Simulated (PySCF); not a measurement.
Gas-phase reaction: 4 CH₄ + C₂H₂ (acetylene) ⇌ 3 C₂H₆

Computed with PySCF (xtb for GFN2) and rigid-rotor harmonic-oscillator thermochemistry at 1 bar. Table values come from the NASA 1993 polynomials. † marks an energy on the PBE0/def2-TZVP geometry and frequencies; other levels use their own. CCSD(T) freezes the core. All species are closed-shell singlets. CCSD(T) isn't extrapolated to the basis-set limit.

Levels: a) PBE0/def2-SVP†; b) CCSD(T)/def2-TZVPP†; c) ωB97X-V/def2-TZVP†; d) LDA/def2-TZVP†; e) GFN2-xTB.

Order the levels by the distance of their ΔH°(298 K) from the table for this reaction, closest first.

b (-4 kJ), c (-36 kJ), e (-56 kJ), a (-75 kJ), d (-96 kJ)

The table gives -181 kJ. The order holds for this reaction alone, and for the 1993 entries, some of which have been revised since.
